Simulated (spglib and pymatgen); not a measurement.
Er4Ga12Pt: one structure

Er₄Ga₁₂Pt: cubic, a = 8.5008 Å, b = 8.5008 Å, c = 8.5008 Å, α = 90.00°, β = 90.00°, γ = 90.00°.

Give the spacings of the planes (023) and (2 1 -1) and the angle between them.

d(023) = 2.358 Å, d(2 1 -1) = 3.470 Å, angle between normals 96.5°; both lie in the zone [-5 6 -4].

Compute d for (231) and (2 -1 2) and their interplanar angle.

d(231) = 2.272 Å, d(2 -1 2) = 2.834 Å, angle between normals 74.5°; both lie in the zone [7 -2 -8].

Give the spacings of the planes (1 3 -1) and (233) and the angle between them.

d(1 3 -1) = 2.563 Å, d(233) = 1.812 Å, angle between normals 59.1°; both lie in the zone [12 -5 -3].

Coordinates from mp-1212821 of the Materials Project (computed, not measured). Analysis: spglib and pymatgen, 0.01 Å.
